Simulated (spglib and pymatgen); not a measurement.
```cif
data_Co12Si20Tb8
_chemical_formula_sum 'Tb8 Co12 Si20'
_space_group_name_H-M_alt 'Ibam'
_space_group_IT_number 72
_space_group_name_Hall '-I 2 2c'
_cell_length_a 9.59729
_cell_length_b 11.32131
_cell_length_c 5.55144
_cell_angle_alpha 90.000
_cell_angle_beta 90.000
_cell_angle_gamma 90.000
loop_
_space_group_symop_operation_xyz
  'x, y, z'
  '-x, -y, -z'
  '-x, -y, z'
  'x, y, -z'
  'x, -y, -z+1/2'
  '-x, y, z+1/2'
  '-x, y, -z+1/2'
  'x, -y, z+1/2'
  'x+1/2, y+1/2, z+1/2'
  '-x+1/2, -y+1/2, -z+1/2'
  '-x+1/2, -y+1/2, z+1/2'
  'x+1/2, y+1/2, -z+1/2'
  'x+1/2, -y+1/2, -z'
  '-x+1/2, y+1/2, z'
  '-x+1/2, y+1/2, -z'
  'x+1/2, -y+1/2, z'
loop_
_atom_site_label
_atom_site_type_symbol
_atom_site_symmetry_multiplicity
_atom_site_Wyckoff_symbol
_atom_site_fract_x
_atom_site_fract_y
_atom_site_fract_z
_atom_site_occupancy
Tb1 Tb 8 j 0.26636 0.13395 0.00000 1
Co1 Co 4 a 0.00000 0.00000 0.25000 1
Co2 Co 8 j 0.10788 0.36171 0.00000 1
Si1 Si 4 b 0.00000 0.50000 0.25000 1
Si2 Si 8 g 0.00000 0.22701 0.25000 1
Si3 Si 8 j 0.34247 0.39928 0.00000 1
```

Task: Describe the stacking of atomic layers parallel to (011) and the surface mesh of an ideal cut.

Result: Surface mesh 7.923 Å × 7.923 Å, angle 105.4°, area 60.51 Å². The stacking repeats (up to a lateral shift) every 4.984 Å. Layers (atoms within 0.1 Å grouped), per mesh:

```tsv
layer	height (Å)	atoms	gap to next (Å)
1	0.01	Co Tb	0.18
2	0.19	Si	0.39
3	0.57	Si	0.23
4	0.80	Si	0.39
5	1.19	Si	0.18
6	1.37	Tb Co	0.57
7	1.94	Co Si	0.57
8	2.50	Co Tb	0.18
9	2.68	Si	0.39
10	3.07	Si	0.23
11	3.30	Si	0.39
12	3.68	Si	0.18
13	3.86	Tb Co	0.57
14	4.43	Co Si	0.57
```

The structure is the DFT-relaxed one (GGA, GGA+U or r2SCAN) of Materials Project entry mp-1106079. Analysis: spglib and pymatgen, 0.01 Å.
